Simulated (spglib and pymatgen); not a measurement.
Space group Pnma (No. 62); a = 16.343 Å, b = 6.442 Å, c = 11.282 Å, α = β = γ = 90.00°

```tsv
atom	site	symmetry	x	y	z
Cs	4c	.m.	0.2441	0.2500	0.2391
Cs	4c	.m.	0.2087	0.7500	0.4060
Cs	4c	.m.	0.0577	0.2500	0.9138
Cs	4c	.m.	0.4918	0.2500	0.1665
Sb	4c	.m.	0.1549	0.2500	0.5901
Sb	4c	.m.	0.1666	0.7500	0.0633
```

List all atoms of the conventional cell.

24 atoms, in fractional coordinates:

| atom | x | y | z |
|---|---|---|---|
| Cs | 0.2441 | 0.2500 | 0.2391 |
| Cs | 0.2559 | 0.7500 | 0.7391 |
| Cs | 0.7441 | 0.2500 | 0.2609 |
| Cs | 0.7559 | 0.7500 | 0.7609 |
| Cs | 0.2087 | 0.7500 | 0.4060 |
| Cs | 0.2913 | 0.2500 | 0.9060 |
| Cs | 0.7087 | 0.7500 | 0.0940 |
| Cs | 0.7913 | 0.2500 | 0.5940 |
| Cs | 0.0577 | 0.2500 | 0.9138 |
| Cs | 0.4423 | 0.7500 | 0.4138 |
| Cs | 0.5577 | 0.2500 | 0.5862 |
| Cs | 0.9423 | 0.7500 | 0.0862 |
| Cs | 0.0082 | 0.7500 | 0.6665 |
| Cs | 0.4918 | 0.2500 | 0.1665 |
| Cs | 0.5082 | 0.7500 | 0.8335 |
| Cs | 0.9918 | 0.2500 | 0.3335 |
| Sb | 0.1549 | 0.2500 | 0.5901 |
| Sb | 0.3451 | 0.7500 | 0.0901 |
| Sb | 0.6549 | 0.2500 | 0.9099 |
| Sb | 0.8451 | 0.7500 | 0.4099 |
| Sb | 0.1667 | 0.7500 | 0.0633 |
| Sb | 0.3333 | 0.2500 | 0.5633 |
| Sb | 0.6667 | 0.7500 | 0.4367 |
| Sb | 0.8333 | 0.2500 | 0.9367 |

Coordinates from mp-1191118 of the Materials Project (computed, not measured). Worked out with spglib and pymatgen to 0.01 Å.
